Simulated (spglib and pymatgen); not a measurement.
# LiLa2OsO6: one structure

This cell was written in a non-standard basis with a shifted origin.

```
LiLa2OsO6
1.0
   -0.84079     2.74027   -13.28795
   -1.31575    -1.24447    -9.44102
   -6.36996     3.98486   -12.68143
La Li O Os
4 2 12 2
Cartesian
 -5.36216   3.08238 -13.31624
 -2.82173   0.55718 -11.75814
 -5.20425   4.41481 -20.08430
 -2.69048   1.71068 -18.40198
 -2.75610   1.13393 -15.08006
 -5.70360   5.11873 -23.34424
 -3.87984   2.38900 -16.38528
 -6.95696   4.39873 -21.77827
 -7.41800   5.36699 -29.00463
 -6.07827   3.41581 -24.47169
 -1.63236  -0.12114 -13.77485
 -2.06405   0.73154  -6.73917
 -2.13240   2.78079 -13.97994
 -3.20482   1.37257  -9.18240
 -3.60945   3.09846 -11.62226
 -5.80389   2.83690 -18.36987
 -0.99163   2.13975 -11.53671
 -5.30495   3.62599 -27.12488
 -5.28321   3.74859 -16.70027
 -3.17650   2.50406 -21.72404
```

Q: Find the space group, the conventional cell and the occupied Wyckoff positions.

A: Monoclinic, point group 2/m, Pearson symbol mP20; the primitive cell holds 20 atoms. Sites, in one of the equivalent choices of origin:

Space group P2₁/c (No. 14); a = 5.559 Å, b = 5.700 Å, c = 9.613 Å, α = 90.00°, β = 125.11°, γ = 90.00°

```tsv
atom	site	symmetry	x	y	z
Li	2a	-1	0.0000	0.0000	0.0000
La	4e	1	0.2391	0.5511	0.2489
Os	2d	-1	0.5000	0.0000	0.5000
O	4e	1	0.2620	0.2850	0.4547
O	4e	1	0.6598	0.4775	0.2434
O	4e	1	0.8293	0.3044	0.0426
```

Coordinates from mp-12451 of the Materials Project (computed, not measured). Analysis: spglib and pymatgen, 0.01 Å.
